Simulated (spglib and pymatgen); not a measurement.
# Ho5Co2Bi in I4/mcm

Space group I4/mcm (No. 140); a = b = 7.514 Å, c = 14.187 Å, α = β = γ = 90.00°

```
atom  site  symmetry       x       y       z
----  ----  --------  ------  ------  ------
Ho     16l       ..m  0.3389  0.1611  0.1267
Ho      4c     4/m..  0.0000  0.0000  0.0000
Co      8h      m.2m  0.1338  0.3662  0.0000
Bi      4a       422  0.0000  0.0000  0.2500
```

### Question
List all atoms of the conventional cell.

### Answer
32 atoms, in fractional coordinates:

| atom | x | y | z |
|---|---|---|---|
| Ho | 0.1611 | 0.3389 | 0.3733 |
| Ho | 0.1611 | 0.3389 | 0.6267 |
| Ho | 0.1611 | 0.6611 | 0.1267 |
| Ho | 0.1611 | 0.6611 | 0.8733 |
| Ho | 0.3389 | 0.1611 | 0.1267 |
| Ho | 0.3389 | 0.1611 | 0.8733 |
| Ho | 0.3389 | 0.8389 | 0.3733 |
| Ho | 0.3389 | 0.8389 | 0.6267 |
| Ho | 0.6611 | 0.1611 | 0.3733 |
| Ho | 0.6611 | 0.1611 | 0.6267 |
| Ho | 0.6611 | 0.8389 | 0.1267 |
| Ho | 0.6611 | 0.8389 | 0.8733 |
| Ho | 0.8389 | 0.3389 | 0.1267 |
| Ho | 0.8389 | 0.3389 | 0.8733 |
| Ho | 0.8389 | 0.6611 | 0.3733 |
| Ho | 0.8389 | 0.6611 | 0.6267 |
| Ho | 0.0000 | 0.0000 | 0.0000 |
| Ho | 0.0000 | 0.0000 | 0.5000 |
| Ho | 0.5000 | 0.5000 | 0.0000 |
| Ho | 0.5000 | 0.5000 | 0.5000 |
| Co | 0.1338 | 0.3662 | 0.0000 |
| Co | 0.1338 | 0.6338 | 0.5000 |
| Co | 0.3662 | 0.1338 | 0.5000 |
| Co | 0.3662 | 0.8662 | 0.0000 |
| Co | 0.6338 | 0.1338 | 0.0000 |
| Co | 0.6338 | 0.8662 | 0.5000 |
| Co | 0.8662 | 0.3662 | 0.5000 |
| Co | 0.8662 | 0.6338 | 0.0000 |
| Bi | 0.0000 | 0.0000 | 0.2500 |
| Bi | 0.0000 | 0.0000 | 0.7500 |
| Bi | 0.5000 | 0.5000 | 0.2500 |
| Bi | 0.5000 | 0.5000 | 0.7500 |

Structure: Materials Project mp-570022, relaxed with DFT. Analysis: spglib and pymatgen, 0.01 Å.
